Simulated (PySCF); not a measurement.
Precursor series Zr OH-H. Gas-phase values, no solvent. One relaxed conformer stands for each flexible species; it need not be the lowest.

Quantity: redistribution energy (mixed species minus the weighted end members), in kcal/mol.

Level 1: PBE-D3(BJ)/def2-TZVP // PBE-D3(BJ)/def2-SVP (PySCF)
Level 2: BP86/6-31G* (LANL2DZ on Zr) // PBE-D3(BJ)/def2-SVP (PySCF)
Level 3: M06-2X/6-31G* (LANL2DZ on Zr) // PBE-D3(BJ)/def2-SVP (PySCF)
Level 4: PBE/6-31G* (LANL2DZ on Zr) // PBE-D3(BJ)/def2-SVP (PySCF)

```tsv
species	level 1	level 2	level 3	level 4
3 of 4 OH replaced by H: [Zr(OH)(H)3]	?	-7.57	-5.80	-7.50
2 of 4 OH replaced by H: [Zr(OH)2(H)2]	-9.97	-11.9	-9.89	-11.9
1 of 4 OH replaced by H: [Zr(OH)3(H)]	?	-10.2	?	-10.2
```

**Question.** Fill in the missing entries.

**Answer.** 
- 3 of 4 OH replaced by H: [Zr(OH)(H)3], level 1: -6.62
- 1 of 4 OH replaced by H: [Zr(OH)3(H)], level 1: -8.35
- 1 of 4 OH replaced by H: [Zr(OH)3(H)], level 3: -8.77
